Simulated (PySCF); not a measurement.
Gas-phase reaction: 4 SiI2 + N ⇌ 2 SiI4 + Si2N

Energies from PySCF (xtb for GFN2), thermal terms from the rigid-rotor harmonic-oscillator model, ideal gas at 1 bar. † marks an energy on the PBE0/def2-TZVP geometry and frequencies; other levels use their own. Open shells (unrestricted): N (multiplicity 4), Si2N (multiplicity 2, electronic degeneracy 4); the rest are closed-shell singlets. GFN2 has no spin-polarisation term. Spin-orbit splitting is ignored; it lowers the true energy and changes the entropy of Si2N. B3LYP is the form with VWN-RPA correlation. I: scalar-relativistic def2 core potential, no spin-orbit coupling. The harmonic model lacks anharmonicity and excited electronic states, which grow with temperature; levels with a mode under 35 cm⁻¹ are left out. Soft modes under 120 cm⁻¹ make the harmonic entropy rough for SiI2, SiI4.

ΔH° and ΔS° at 298 K: B3LYP/def2-TZVP† -617 kJ, -351 J/K; BLYP/def2-TZVP† -593 kJ, -351 J/K; GFN2-xTB -835 kJ, -338 J/K; M06-2X/def2-TZVP† -657 kJ, -351 J/K; PBE/def2-SVP -642 kJ, -351 J/K; PBE0/def2-SVP† -644 kJ, -351 J/K.

With the heat capacities included, give log10 K (1 bar) at 500, 1200, 1400, 2000, 2500 K from B3LYP/def2-TZVP†, BLYP/def2-TZVP†, GFN2-xTB, M06-2X/def2-TZVP†, PBE/def2-SVP, PBE0/def2-SVP†.


```json
[
 {"T (K)": "500", "B3LYP/def2-TZVP†": "46.2", "BLYP/def2-TZVP†": "43.7", "GFN2-xTB": "69.7", "M06-2X/def2-TZVP†": "50.4", "PBE/def2-SVP": "48.8", "PBE0/def2-SVP†": "49.0"},
 {"T (K)": "1200", "B3LYP/def2-TZVP†": "9.1", "BLYP/def2-TZVP†": "8.0", "GFN2-xTB": "19.3", "M06-2X/def2-TZVP†": "10.8", "PBE/def2-SVP": "10.2", "PBE0/def2-SVP†": "10.3"},
 {"T (K)": "1400", "B3LYP/def2-TZVP†": "5.4", "BLYP/def2-TZVP†": "4.5", "GFN2-xTB": "14.2", "M06-2X/def2-TZVP†": "6.9", "PBE/def2-SVP": "6.3", "PBE0/def2-SVP†": "6.4"},
 {"T (K)": "2000", "B3LYP/def2-TZVP†": "-1.2", "BLYP/def2-TZVP†": "-1.8", "GFN2-xTB": "5.1", "M06-2X/def2-TZVP†": "-0.2", "PBE/def2-SVP": "-0.6", "PBE0/def2-SVP†": "-0.5"},
 {"T (K)": "2500", "B3LYP/def2-TZVP†": "-4.2", "BLYP/def2-TZVP†": "-4.7", "GFN2-xTB": "1.0", "M06-2X/def2-TZVP†": "-3.4", "PBE/def2-SVP": "-3.7", "PBE0/def2-SVP†": "-3.7"}
]
```
